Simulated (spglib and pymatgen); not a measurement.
## Nb3SBr7 structure problem

Nb3SBr7: trigonal, a = 7.1800 Å, b = 7.1800 Å, c = 6.5462 Å, α = 90.00°, β = 90.00°, γ = 120.00°.

### Question
Give the spacings of the planes (3 -1 -1) and (201) and the angle between them.

### Answer
d(3 -1 -1) = 2.212 Å, d(201) = 2.808 Å, angle between normals 48.8°; both lie in the zone [-1 -5 2].

### Question
Compute d for (2 -1 2) and (-2 1 2) and their interplanar angle.

### Answer
d(2 -1 2) = 2.419 Å, d(-2 1 2) = 2.419 Å, angle between normals 84.7°; both lie in the zone [-1 -2 0].

### Question
Give the spacings of the planes (-1 1 3) and (-1 -1 3) and the angle between them.

### Answer
d(-1 1 3) = 2.059 Å, d(-1 -1 3) = 1.865 Å, angle between normals 36.3°; both lie in the zone [301].

Coordinates from mp-29057 of the Materials Project (computed, not measured). (spglib and pymatgen; tolerance 0.01 Å.)
